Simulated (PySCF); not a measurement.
Gas-phase reaction: SiH₂F₂ + SiH₂F → SiH₃F + SiHF₂

Computed with PySCF (xtb for GFN2) and rigid-rotor harmonic-oscillator thermochemistry at 1 bar. † marks an energy on the PBE0/def2-TZVP geometry and frequencies; other levels use their own. CCSD(T) freezes the core. 6-31G* has spherical d functions here. Open shells (unrestricted): SiH₂F (multiplicity 2), SiHF₂ (multiplicity 2); the rest are closed-shell singlets. GFN2 has no spin-polarisation term. B3LYP is the form with VWN-RPA correlation. SiH₂F, SiHF₂: computed as isolated molecules; such fragments, hydroxides, amides, oligomers or adducts are transient or little studied in the gas. CCSD(T) isn't extrapolated to the basis-set limit; its ΔH°(298 K) is 12.5 kJ in def2-SVP and 11.3 kJ in def2-TZVPP. The harmonic model lacks anharmonicity and excited electronic states, which grow with temperature; levels with a mode under 35 cm⁻¹ are left out.

ΔH° and ΔS° at 298 K: B3LYP/6-31G* 10 kJ, -2 J/K; CCSD(T)/def2-SVP† 12 kJ, -2 J/K; CCSD(T)/def2-TZVPP† 11 kJ, -2 J/K; GFN2-xTB 19 kJ, -3 J/K.

With the heat capacities included, give log10 K (1 bar) at 600, 800, 1000, 1600, 2500 K from B3LYP/6-31G*, CCSD(T)/def2-SVP†, CCSD(T)/def2-TZVPP†, GFN2-xTB.


```csv
T (K),B3LYP/6-31G*,CCSD(T)/def2-SVP†,CCSD(T)/def2-TZVPP†,GFN2-xTB
600,-0.9,-1.2,-1.1,-1.8
800,-0.7,-0.9,-0.8,-1.4
1000,-0.6,-0.8,-0.7,-1.2
1600,-0.4,-0.5,-0.5,-0.8
2500,-0.3,-0.4,-0.3,-0.6
```
